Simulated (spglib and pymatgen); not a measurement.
```cif
data_HoRh3Si2
_chemical_formula_sum 'Ho1 Si2 Rh3'
_space_group_name_H-M_alt 'P6/mmm'
_space_group_IT_number 191
_space_group_name_Hall '-P 6 2'
_cell_length_a 5.47508
_cell_length_b 5.47508
_cell_length_c 3.64769
_cell_angle_alpha 90.000
_cell_angle_beta 90.000
_cell_angle_gamma 120.000
loop_
_atom_site_label
_atom_site_type_symbol
_atom_site_symmetry_multiplicity
_atom_site_Wyckoff_symbol
_atom_site_fract_x
_atom_site_fract_y
_atom_site_fract_z
_atom_site_occupancy
Ho1 Ho 1 a 0.00000 0.00000 0.00000 1
Si1 Si 2 c 0.33333 0.66667 0.00000 1
Rh1 Rh 3 g 0.50000 0.50000 0.50000 1
```

Which lines does a powder of this crystal give with Cu Kα radiation (λ = 1.54184 Å)?

Simulated powder pattern, Cu Kα, λ = 1.54184 Å (kinematic, ideal powder, no thermal factors, no anomalous dispersion; the 30 strongest lines at most, above 1 %, up to 2θ = 90°):

```json
[
 {"2θ (°)": "18.71", "I/Imax (%)": "1.5", "hkl": "(1 0 -1 0)"},
 {"2θ (°)": "24.40", "I/Imax (%)": "5.1", "hkl": "(0001)"},
 {"2θ (°)": "30.93", "I/Imax (%)": "98", "hkl": "(1 0 -1 1)"},
 {"2θ (°)": "32.71", "I/Imax (%)": "9.5", "hkl": "(1 1 -2 0)"},
 {"2θ (°)": "37.95", "I/Imax (%)": "100", "hkl": "(2 0 -2 0)"},
 {"2θ (°)": "41.23", "I/Imax (%)": "82", "hkl": "(1 1 -2 1)"},
 {"2θ (°)": "45.64", "I/Imax (%)": "18", "hkl": "(2 0 -2 1)"},
 {"2θ (°)": "50.01", "I/Imax (%)": "21", "hkl": "(0002)"},
 {"2θ (°)": "57.28", "I/Imax (%)": "34", "hkl": "(2 1 -3 1)"},
 {"2θ (°)": "58.39", "I/Imax (%)": "1.9", "hkl": "(3 0 -3 0)"},
 {"2θ (°)": "61.05", "I/Imax (%)": "3.4", "hkl": "(1 1 -2 2)"},
 {"2θ (°)": "64.22", "I/Imax (%)": "22", "hkl": "(3 0 -3 1)"},
 {"2θ (°)": "64.46", "I/Imax (%)": "41", "hkl": "(2 0 -2 2)"},
 {"2θ (°)": "68.56", "I/Imax (%)": "24", "hkl": "(2 2 -4 0)"},
 {"2θ (°)": "77.09", "I/Imax (%)": "14", "hkl": "(3 1 -4 1)"},
 {"2θ (°)": "80.40", "I/Imax (%)": "1.6", "hkl": "(3 0 -3 2)"},
 {"2θ (°)": "81.14", "I/Imax (%)": "11", "hkl": "(4 0 -4 0)"},
 {"2θ (°)": "81.77", "I/Imax (%)": "6.1", "hkl": "(1 0 -1 3)"},
 {"2θ (°)": "86.29", "I/Imax (%)": "2.6", "hkl": "(4 0 -4 1)"},
 {"2θ (°)": "87.86", "I/Imax (%)": "9.5", "hkl": "(1 1 -2 3)"},
 {"2θ (°)": "89.53", "I/Imax (%)": "24", "hkl": "(2 2 -4 2)"}
]
```

Structure: Materials Project mp-571071, relaxed with DFT. Worked out with spglib and pymatgen to 0.01 Å.
